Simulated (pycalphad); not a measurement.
Source of the numbers: pycalphad with the COST 507 light-alloy database (1999); pressure 1 atm. No gas phase is included, though pure Zn would boil below 1450 K. The data set is of 1999 and partly superseded.

**Question.** How does the equilibrium phase assembly of Sn-3.3Zn-82Al (at.%) change on cooling from 1450 K to 370 K?

**Answer.** 
```json
[
 {"T (K)": "868.0", "phases above": "liquid", "phases below": "fcc + liquid"},
 {"T (K)": "485.2", "phases above": "fcc + liquid", "phases below": "bct (Sn) + fcc + liquid"},
 {"T (K)": "478.9", "phases above": "bct (Sn) + fcc + liquid", "phases below": "bct (Sn) + fcc"},
 {"T (K)": "432.9", "phases above": "bct (Sn) + fcc", "phases below": "bct (Sn) + fcc + hcp (Zn)"}
]
```
Changes were sought between steps of 40 K, so a narrower field can be missed.
